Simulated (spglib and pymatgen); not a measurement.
## NdTa₃O₉: one structure

```
CELL_PARAMETERS angstrom
      5.40564     0.00000     0.00000
      0.00000     7.55037     0.00000
     -0.34497     0.00000     8.21530
ATOMIC_POSITIONS crystal
  Nd 0.96690 0.75000 0.56570
  Nd 0.03310 0.25000 0.43430
  Ta 0.47380 0.49270 0.69920
  Ta 0.52620 0.50730 0.30080
  Ta 0.52620 0.99270 0.30080
  Ta 0.47380 0.00730 0.69920
  Ta 0.00000 0.50000 0.00000
  Ta 0.00000 0.00000 0.00000
  O  0.55920 0.75000 0.68780
  O  0.44080 0.25000 0.31220
  O  0.91240 0.75000 0.01650
  O  0.08760 0.25000 0.98350
  O  0.35140 0.25000 0.66040
  O  0.64860 0.75000 0.33960
  O  0.73430 0.03770 0.53320
  O  0.26570 0.96230 0.46680
  O  0.26570 0.53770 0.46680
  O  0.73430 0.46230 0.53320
  O  0.15350 0.55650 0.78660
  O  0.84650 0.44350 0.21340
  O  0.84650 0.05650 0.21340
  O  0.15350 0.94350 0.78660
  O  0.68160 0.04970 0.87890
  O  0.31840 0.95030 0.12110
  O  0.31840 0.54970 0.12110
  O  0.68160 0.45030 0.87890
```

### Question
Write the same structure as an XYZ file.

### Answer

```xyz
26
Lattice="5.4056 0.0000 0.0000 0.0000 7.5504 0.0000 -0.3450 0.0000 8.2153" Properties=species:S:1:pos:R:3 pbc="T T T"
Nd     5.0316     5.6628     4.6474
Nd     0.0291     1.8876     3.5679
Ta     2.3200     3.7201     5.7441
Ta     2.7407     3.8303     2.4712
Ta     2.7407     7.4953     2.4712
Ta     2.3200     0.0551     5.7441
Ta     0.0000     3.7752     0.0000
Ta     0.0000     0.0000     0.0000
O      2.7856     5.6628     5.6505
O      2.2751     1.8876     2.5648
O      4.9264     5.6628     0.1356
O      0.1343     1.8876     8.0797
O      1.6717     1.8876     5.4254
O      3.3889     5.6628     2.7899
O      3.7854     0.2846     4.3804
O      1.2752     7.2657     3.8349
O      1.2752     4.0598     3.8349
O      3.7854     3.4905     4.3804
O      0.5584     4.2018     6.4622
O      4.5023     3.3486     1.7531
O      4.5023     0.4266     1.7531
O      0.5584     7.1238     6.4622
O      3.3813     0.3753     7.2204
O      1.6794     7.1751     0.9949
O      1.6794     4.1504     0.9949
O      3.3813     3.3999     7.2204
```

The structure is the DFT-relaxed one (GGA, GGA+U or r2SCAN) of Materials Project entry mp-28653. By spglib and pymatgen, symprec 0.01 Å.
